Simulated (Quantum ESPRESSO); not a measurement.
Cs2YTlCl6 (Fm-3m) under strain

```
CELL_PARAMETERS angstrom
      0.00000     5.74980     5.74980
      5.74980     0.00000     5.74980
      5.74980     5.74980     0.00000
ATOMIC_POSITIONS crystal
  Cs 0.75000 0.75000 0.75000
  Cs 0.25000 0.25000 0.25000
  Y  0.00000 0.00000 0.00000
  Tl 0.50000 0.50000 0.50000
  Cl 0.76993 0.23007 0.23007
  Cl 0.23007 0.76993 0.76993
  Cl 0.23007 0.76993 0.23007
  Cl 0.76993 0.23007 0.76993
  Cl 0.23007 0.23007 0.76993
  Cl 0.76993 0.76993 0.23007
```
The geometry is a computed Materials Project entry, not a measured one. It is Cs2YTlCl6 in Fm-3m; whether this form has been observed was not checked. Stability against distortions was not tested. The run has no spin polarisation.

Isotropic strain: all lattice vectors are scaled together, so the volume changes by about three times as much; fractional positions kept.

Method: field gradients by PBE PAW (JTH datasets; density from pw.x of a modified build of Quantum ESPRESSO, gradients reconstructed from it by a script), 25 Ha, k-mesh 4×4×4 through Γ. Values are those of the named site's first atom. Cores are frozen. Against all-electron runs on small test molecules, this scheme's |Vzz| missed by −3 to −9 % on Cl. Cs, Y, Tl had no test against all-electron runs. Spin–orbit coupling is left out, a limit on Cs, Tl. The structure is static (0 K, no zero-point motion).

Unchanged cell: Vzz Cl (a.u.) = 0.452.

Problem. How do these values move along the path (lattice scale factor: 0.98, 1.02)?

Solution. 
```csv
lattice scale factor,Vzz Cl (a.u.)
0.98,0.370
1,0.452
1.02,0.529
```
